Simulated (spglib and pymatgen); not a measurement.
```cif
data_Cr2Ga8
_chemical_formula_sum 'Cr2 Ga8'
_space_group_name_H-M_alt 'Im-3m'
_space_group_IT_number 229
_space_group_name_Hall '-I 4 2 3'
_cell_length_a 5.59808
_cell_length_b 5.59808
_cell_length_c 5.59808
_cell_angle_alpha 90.000
_cell_angle_beta 90.000
_cell_angle_gamma 90.000
loop_
_atom_site_label
_atom_site_type_symbol
_atom_site_symmetry_multiplicity
_atom_site_Wyckoff_symbol
_atom_site_fract_x
_atom_site_fract_y
_atom_site_fract_z
_atom_site_occupancy
Cr1 Cr 2 a 0.00000 0.00000 0.00000 1
Ga1 Ga 8 c 0.25000 0.25000 0.25000 1
```

### Question
Which lines does a powder of this crystal give with neutron radiation (λ = 1.5401 Å)?

### Answer
Simulated powder pattern, neutron, λ = 1.5401 Å (kinematic, ideal powder, no thermal factors, coherent scattering alone; the 30 strongest lines at most, above 1 %, up to 2θ = 90°):

```csv
2θ (°),I/Imax (%),hkl
22.43,4.6,(110)
31.94,58,(200)
39.38,3.2,(211)
45.79,100,(220)
51.57,2.0,(310)
56.92,28,(222)
61.95,3.0,(321)
66.76,28,(400)
71.41,1.9,(411)+(330)
75.93,57,(420)
80.36,1.1,(332)
84.74,83,(422)
89.08,2.9,(431)+(510)
```

Coordinates from mp-1070544 of the Materials Project (computed, not measured). Analysis: spglib and pymatgen, 0.01 Å.
